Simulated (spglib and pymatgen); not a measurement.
Total pair distribution g(r) of the ideal crystal, all pairs weighted alike, broadened by a Gaussian of σ = 0.08 Å:

| r (Å) | g(r) |
|---|---|
| 2.2 | 0.00 |
| 2.3 | 0.03 |
| 2.4 | 0.42 |
| 2.5 | 2.25 |
| 2.6 | 3.97 |
| 2.7 | 1.72 |
| 2.8 | 0.20 |
| 2.9 | 0.48 |
| 3.0 | 1.37 |
| 3.1 | 1.09 |
| 3.2 | 1.81 |
| 3.3 | 2.39 |
| 3.4 | 2.01 |
| 3.5 | 2.00 |
| 3.6 | 0.57 |
| 3.7 | 0.03 |
| 3.8 | 0.00 |
| 3.9 | 0.00 |
| 4.0 | 0.02 |
| 4.1 | 0.44 |
| 4.2 | 2.16 |
| 4.3 | 2.41 |
| 4.4 | 0.96 |
| 4.5 | 1.22 |
| 4.6 | 0.79 |
| 4.7 | 0.12 |
| 4.8 | 0.18 |
| 4.9 | 1.35 |
| 5.0 | 2.45 |
| 5.1 | 1.03 |
| 5.2 | 0.10 |
| 5.3 | 0.08 |
| 5.4 | 0.85 |
| 5.5 | 1.88 |
| 5.6 | 0.89 |
| 5.7 | 0.09 |
| 5.8 | 0.03 |
| 5.9 | 0.46 |
| 6.0 | 1.50 |

Task: To which candidate does the pair distribution belong?
(A) Eu(AlGa)2, I4/mmm (No. 139), a = b = 4.2723 Å, c = 10.9612 Å, α = β = γ = 90.00°
(B) AlGaAs2, R3m, hexagonal axes (No. 160), a = b = 4.0113 Å, c = 19.6376 Å, α = β = 90.00°, γ = 120.00°
(C) AlV6Ga, Pm-3 (No. 200), a = b = c = 4.7752 Å, α = β = γ = 90.00°
(D) TmAlGa, P-6m2 (No. 187), a = b = 4.4008 Å, c = 3.4724 Å, α = β = 90.00°, γ = 120.00°

Result: A, Eu(AlGa)2, I4/mmm (No. 139), a = b = 4.2723 Å, c = 10.9612 Å, α = β = γ = 90.00°

Other candidates: TmAlGa, DFT-relaxed, Materials Project mp-1216531; AlGaAs2, DFT-relaxed, Materials Project mp-1228891; AlV6Ga, DFT-relaxed, Materials Project mp-1228807.

Structure: Materials Project mp-20867, relaxed with DFT. By spglib and pymatgen, symprec 0.01 Å.
